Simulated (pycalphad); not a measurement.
All values are pycalphad results on the COST 507 light-alloy database (1999) (1 atm), not direct measurements. The data set is of 1999 and partly superseded. Kinetics are ignored, which matters at the lower temperatures.

**Ti-0.41Nb (at.%): equilibrium cooling sequence**

```csv
T (K),phases above,phases below
1941.5,liquid,bcc
1147.2,bcc,bcc + hcp
1125.3,bcc + hcp,hcp
600.7,hcp,bcc + hcp
```

Changes were sought between steps of 75 K, so a narrower field can be missed.
